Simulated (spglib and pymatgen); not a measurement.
```yaml
crystal:
  lattice:
    - [4.11109, 0.00000, 0.00000]
    - [0.00000, 4.11109, 0.00000]
    - [0.00000, 0.00000, 4.11109]
  atoms:
    - { symbol: Ag, position: [0.50000, 0.00000, 0.50000] }
    - { symbol: Ag, position: [0.00000, 0.50000, 0.50000] }
    - { symbol: Ag, position: [0.50000, 0.50000, 0.00000] }
    - { symbol: Au, position: [0.00000, 0.00000, 0.00000] }
```

Write the same structure as an XYZ file.


```xyz
4
Lattice="4.1111 0.0000 0.0000 0.0000 4.1111 0.0000 0.0000 0.0000 4.1111" Properties=species:S:1:pos:R:3 pbc="T T T"
Ag     2.0555     0.0000     2.0555
Ag     0.0000     2.0555     2.0555
Ag     2.0555     2.0555     0.0000
Au     0.0000     0.0000     0.0000
```

The structure is the DFT-relaxed one (GGA, GGA+U or r2SCAN) of Materials Project entry mp-1183137. Worked out with spglib and pymatgen to 0.01 Å.
